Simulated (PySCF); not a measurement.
Gas-phase reaction: 3 GaCl + 3 H2 = GaCl3 + Ga2H6

Method: PySCF energies plus ideal-gas RRHO corrections (1 bar). † marks an energy on the PBE0/def2-TZVP geometry and frequencies; other levels use their own. CCSD(T) freezes the core. 6-31G* has spherical d functions here. All species are closed-shell singlets. Ga: all electrons, no relativistic terms. Ga2H6: computed as isolated molecules; such fragments, hydroxides, amides, oligomers or adducts are transient or little studied in the gas. CCSD(T) isn't extrapolated to the basis-set limit.

| level | ΔH°(298 K), kJ |
|---|---|
| BLYP/def2-TZVP† | ___ |
| CCSD(T)/def2-SVP† | ___ |
| HF/6-31G* | ___ |
| PBE0/def2-TZVP | -91 |
| r2SCAN/def2-TZVP† | -117 |
| LDA/def2-TZVP† | -190 |

What belongs in the gaps?


- BLYP/def2-TZVP†, ΔH°(298 K), kJ: 73
- CCSD(T)/def2-SVP†, ΔH°(298 K), kJ: -118
- HF/6-31G*, ΔH°(298 K), kJ: -42
